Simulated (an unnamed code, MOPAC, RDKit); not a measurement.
Species: C2H2Cl2, net charge 0, singlet state. SMILES: ClC(=C)Cl

Atoms: C1, C2, Cl3, Cl4, H5, H6. Bonds: C1-C2, C1-H5, C1-H6, C2-Cl3, C2-Cl4.

Bond lengths (Å) and angles (degrees) optimised at MMFF94 with RDKit; AM1 with MOPAC; PM6 with MOPAC; HF/STO-3G with the unnamed code; B3LYP/LANL2DZ with the unnamed code; B3LYP/6-31G* with the unnamed code, each started from the B3LYP-D3(BJ)/def2-TZVP structure (unnamed code) of the last column. A row stands for all coordinates that are equal there; 6 of 7 kinds are shown. 6-31G* holds six Cartesian d functions. No wavenumbers were computed at MMFF94, HF/STO-3G, B3LYP/LANL2DZ, so these may be saddle points.

```csv
coordinate,MMFF94,AM1,PM6,HF/STO-3G,B3LYP/LANL2DZ,B3LYP/6-31G*,B3LYP-D3(BJ)/def2-TZVP
C1-C2,1.335,1.335,1.327,1.311,1.337,1.329,1.322
C1-H5,1.085,1.099,1.084,1.083,1.085,1.084,1.080
C2-Cl3,1.723,1.699,1.710,1.777,1.803,1.745,1.732
C1-C2-Cl3,120.8,122.3,123.8,122.7,123.0,122.8,122.9
Cl3-C2-Cl4,118.5,115.3,112.5,114.6,114.0,114.4,114.3
C2-C1-H5,121.3,122.1,123.2,121.1,120.8,120.6,120.4
```

Mean signed difference of all 5 bond lengths from B3LYP-D3(BJ)/def2-TZVP: MMFF94 0.001 Å, AM1 -0.003 Å, PM6 -0.006 Å, HF/STO-3G 0.017 Å, B3LYP/LANL2DZ 0.034 Å, B3LYP/6-31G* 0.008 Å.
